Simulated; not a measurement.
A user runs the unnamed code on VZn2N3 (Cmc2_1, 12 atoms in the cell) and asks whether the run is sound. The aim is a self-consistent single point with DFT, LDA (PW92), plane waves, default PAW files made with PBE.

Input as run:

Input for the unnamed code:
```yaml
# VZn2N3
crystal:
  lattice:
    - [4.748845, -2.781050, 0.000000]
    - [4.748845, 2.781050, 0.000000]
    - [0.000000, 0.000000, 5.239770]
  atoms:
    - { symbol: V, position: [0.162290, 0.837710, 0.461710] }
    - { symbol: V, position: [0.837710, 0.162290, 0.961710] }
    - { symbol: Zn, position: [0.502950, 0.830370, 0.973080] }
    - { symbol: Zn, position: [0.497050, 0.169630, 0.473080] }
    - { symbol: Zn, position: [0.169630, 0.497050, 0.973080] }
    - { symbol: Zn, position: [0.830370, 0.502950, 0.473080] }
    - { symbol: N, position: [0.472010, 0.833270, 0.358970] }
    - { symbol: N, position: [0.527990, 0.166730, 0.858970] }
    - { symbol: N, position: [0.166730, 0.527990, 0.358970] }
    - { symbol: N, position: [0.833270, 0.472010, 0.858970] }
    - { symbol: N, position: [0.146480, 0.853520, 0.818560] }
    - { symbol: N, position: [0.853520, 0.146480, 0.318560] }
basis:
  ecutwfc: 105.0
kpoints:
  mp_grid: { grid: [6, 6, 5] }
hamiltonian:
  xc: lda
  pseudopotentials: { kind: paw }
scf:
  occupations: { method: fixed }
output:
  forces: true
  eigenvalues: true
  stress: true
```

The program printed (abridged):

```
WARN basis.ecutwfc = 105 eV is below the records' recommended cutoff, and the density's cutoff is lower with it unless basis.ecutrho_ratio is high enough to …
   [... lines left out ...]
Basis set: ecut = 105 eV, 331 PW (Γ)
Bands: 64, of which v1, the nominal top of the filled ones, is band 52 counted from 1 (51 counted from 0)
Symmetry: 4 space group operations
Space group: Cmc21 (ITA 36), of the structure as read, at distance tolerance 5.2e-5 Å
k-points: 39 of 180 (time reversal used)
PAW frozen core: V, regenerated for the run's functional, and the local potential with it
PAW frozen core: Zn, regenerated for the run's functional, and the local potential with it
PAW frozen core: N, regenerated for the run's functional, and the local potential with it
Initial density: superposition of atomic densities (neutral atoms: chi_scale 0, normalization atom), corrected by the library's trained network
Initial wavefunctions: pseudopotential atomic-orbital guess
Eigensolver: davidson
Functional: x = slater, c = lda
SCF iter   1: F=—  HF=-20436.522731 eV  |F-HF|=—  |Δ(HF+E_count)|=         —  Δρ=8.12e-1  dr2=5.00e2  ethr=1.77e-3  ⟨swp⟩=4.8  Hψ=8177  notcnv=0  defer=375
all-band conjugate gradients solve this SCF's bands
   [... lines left out ...]
SCF iter   8: F=—  HF=-20100.223723 eV  |F-HF|=—  |Δ(HF+E_count)|=   2.54e-5  Δρ=7.18e-5  dr2=1.07e-5  ethr=9.53e-8  ⟨swp⟩=2.0  Hψ=3197  notcnv=0  defer=375
SCF iter   9: F=—  HF=-20100.223721 eV  |F-HF|=—  |Δ(HF+E_count)|=   2.21e-6  Δρ=2.34e-5  dr2=1.26e-6  ethr=1.02e-8  ⟨swp⟩=2.0  Hψ=2968  notcnv=0  defer=374
SCF iter  10: F=-20100.223721 eV  HF=-20100.223721 eV  |F-HF|=3.71e-9  |Δ(HF+E_count)|=   2.26e-7  Δρ=2.33e-6  dr2=7.87e-9  ethr=9.62e-11  ⟨swp⟩=10.3  Hψ=11703  notcnv=0
SCF 1 converged in 10 iterations: F = -20100.223721 eV  dr2 = 7.87e-9
the forces of this run sum to 1.775e-1 eV/Å along one axis, over √12 times 1.000e-2 eV/Å (the walk's relax.f_tol, or that key's default on a run that moves no …
Free energy (F): -20100.223721 eV
Internal energy: -20100.223721 eV  (E = F + TS)
E sigma→0 (E₀):  -20100.223721 eV
Fermi energy:    9.657498 eV
--- Forces (eV/Å), atoms counted from 1 ---
  atom   1  V      0.00000000    -3.26848992    -3.80385563
  atom   2  V      0.00000000     3.26848992    -3.80385563
  atom   3  Zn    -0.07056212     0.95462860     0.57493987
  atom   4  Zn     0.07056212    -0.95462860     0.57493987
   [... lines left out ...]
  atom  12  N     -0.00000000    -1.31292268    -1.02438557
--- Stress (GPa, compression-positive) ---
     -132.254443       0.000000       0.000000
        0.000000    -118.394981       0.000000
        0.000000       0.000000    -125.924512
  P = ⅓ Tr σ = -125.5246 GPa (-1255.246 kbar)
  The stress holds the Pulay correction. Without it, at fixed plane waves, as pw.x and ABINIT print it: P = -2104.0385 GPa
```

Task: Is this run sound? If not, what is wrong?

Result: The run is not sound. The fault is a basis or grid far too coarse for these potentials. Far below the cutoff that the potentials were made for, the basis cannot represent the orbitals near the nuclei, and energies, forces and above all the stress go wrong. To fix it, restore the cutoff that the potentials need and check convergence. The run converged in 10 iterations without an error; against the sound input the free energy rises by 71.2 eV/atom, the pressure goes from -8.40 to -125.5 GPa, the largest force goes from 0.133 to 5.575 eV/Å and the gap on the mesh goes from 1.157 to 0.363 eV. The full log also holds (shortened here): “WARN: iter 1: σ=0 fill of 52 bands saw a band overlap (occupied 14.5207 eV > unoccupied 14.0002 eV) — on an unconverged iterate often a transient of an (band_overlap_at_count)”. At a fixed set of plane waves, without the program's Pulay estimate, the pressure is -2104.04 GPa against -9.03 GPa.

An input that runs soundly differs in these lines (not the only fix; some lines may just follow from the change or write a value another way):
```diff
-basis:
-  ecutwfc: 105.0
```

With that input, the run converged in 9 iterations: free energy E − TS (on the zero of these files) -20955.0335 eV; top of the valence band (on the code's own zero) 8.89 eV; gap on the k-point mesh 1.16 eV; pressure -8.40 GPa; largest force (vector length) 0.133 eV/Å (DFT, LDA (PW92), plane waves, default PAW files made with PBE).

On the sound input: the starting cell comes from a database of computed structures (which also holds hypothetical and non-ambient phases and stackings), without a prior relaxation at this level. With a pressure of about -8 GPa the cell is away from its equilibrium volume at this level. The unnamed code's pressure includes its estimate of the finite-basis (Pulay) stress. Without the estimate this run gives -9.03 GPa.
